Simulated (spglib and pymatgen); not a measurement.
**Tb$_{2}$InNi$_{2}$ structure problem**

An unreduced description of a crystal follows.

```
Tb2InNi2
1.0
   -2.13648    -6.51110    -2.62685
    4.46928    -7.44493    -5.68482
    3.30336     4.91458     5.63505
In Ni Tb
2 4 4
Direct
  0.70709   0.99917   0.93857
  0.70709   0.49917   0.93857
  0.97063   0.61740   0.93857
  0.20709   0.11740   0.93857
  0.44355   0.38094   0.93857
  0.20709   0.88094   0.93857
  0.05759   0.82392   0.43857
  0.70709   0.67442   0.43857
  0.35659   0.17442   0.43857
  0.70709   0.32392   0.43857
```

Reduce this cell to its standard setting and name the space group.

Tetragonal, point group 4/mmm, Pearson symbol tP10; the primitive cell holds 10 atoms. Sites, in one of the equivalent choices of origin:

Space group P4/mbm (No. 127); a = b = 7.339 Å, c = 3.600 Å, α = β = γ = 90.00°

```csv
atom,site,symmetry,x,y,z
Tb,4h,m.2m,0.3247,0.1753,0.5000
In,2a,4/m..,0.0000,0.0000,0.0000
Ni,4g,m.2m,0.1182,0.3818,0.0000
```

The structure is the DFT-relaxed one (GGA, GGA+U or r2SCAN) of Materials Project entry mp-1078718. (spglib and pymatgen; tolerance 0.01 Å.)
